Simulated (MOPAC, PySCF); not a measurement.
CF₃I, SMILES `FC(F)(F)I`, neutral singlet in the gas phase. 

Cartesian coordinates (Å):
```xyz
5

F     -0.7608    -1.0095    -0.6143
C     -0.1491     0.0285    -0.0455
F     -0.7252     0.2640     1.1326
F     -0.3223     1.0975    -0.8220
I      1.9611    -0.3854     0.2136
```
Charge 0, spin multiplicity 1.

All levels are single points at this geometry (B3LYP-D3(BJ)/def2-TZVP); Pople sets use spherical d functions. Orbital energies aren't observables, and empty levels follow the basis.

| level | HOMO (eV) | LUMO (eV) | gap (eV) | dipole (D) | vertical IE, Delta-SCF (eV) |
|---|---|---|---|---|---|
| B3LYP-D3(BJ)/def2-TZVP in PySCF | -8.04 | -2.25 | 5.79 | 0.87 | – |
| PBE-D3(BJ)/def2-TZVP in PySCF | -7.02 | -2.82 | 4.20 | 0.60 | – |
| B3LYP/6-311+G** (LANL2DZ on I) in PySCF | -8.17 | -2.30 | 5.87 | 1.08 | – |
| B3LYP/6-31G* (LANL2DZ on I) in PySCF | -7.93 | -1.91 | 6.02 | 0.40 | 10.75 |
| M06-2X/6-31G* (LANL2DZ on I) in PySCF | -9.19 | -0.89 | 8.30 | 0.59 | – |
| SVWN5/6-31G* (LANL2DZ on I) in PySCF | -7.01 | -2.69 | 4.32 | 0.19 | – |
| AM1 in MOPAC | -11.72 | -1.82 | 9.90 | 0.94 | – |
| PM3 in MOPAC | -10.18 | -2.51 | 7.67 | 0.87 | – |
| PM7 in MOPAC | -9.88 | -1.22 | 8.66 | 1.10 | – |
